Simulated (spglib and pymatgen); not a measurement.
BaSrSi4 in C222₁

Space group C222₁ (No. 20); a = 9.369 Å, b = 9.476 Å, c = 6.671 Å, α = 90.00°, β = 90.00°, γ = 90.00°

```
atom  site  symmetry       x       y       z
----  ----  --------  ------  ------  ------
Ba      4b       .2.  0.0000  0.1255  0.2500
Sr      4a       2..  0.3756  0.0000  0.0000
Si      8c         1  0.2008  0.3771  0.0469
Si      8c         1  0.3727  0.2903  0.2909
```

Question: Generate every atomic position in the conventional cell.

Answer: 24 atoms, in fractional coordinates:

```
atom       x       y       z
----  ------  ------  ------
Ba    0.0000  0.1255  0.2500
Ba    0.0000  0.8745  0.7500
Ba    0.5000  0.3745  0.7500
Ba    0.5000  0.6255  0.2500
Sr    0.1244  0.5000  0.5000
Sr    0.3756  0.0000  0.0000
Sr    0.6244  0.0000  0.5000
Sr    0.8756  0.5000  0.0000
Si    0.2008  0.3771  0.0469
Si    0.2008  0.6229  0.9531
Si    0.2992  0.1229  0.5469
Si    0.2992  0.8771  0.4531
Si    0.7008  0.1229  0.9531
Si    0.7008  0.8771  0.0469
Si    0.7992  0.3771  0.4531
Si    0.7992  0.6229  0.5469
Si    0.1273  0.2097  0.7909
Si    0.1273  0.7903  0.2091
Si    0.3727  0.2903  0.2909
Si    0.3727  0.7097  0.7091
Si    0.6273  0.2903  0.2091
Si    0.6273  0.7097  0.7909
Si    0.8727  0.2097  0.7091
Si    0.8727  0.7903  0.2909
```

The structure is the DFT-relaxed one (GGA, GGA+U or r2SCAN) of Materials Project entry mp-1227347. (spglib and pymatgen; tolerance 0.01 Å.)
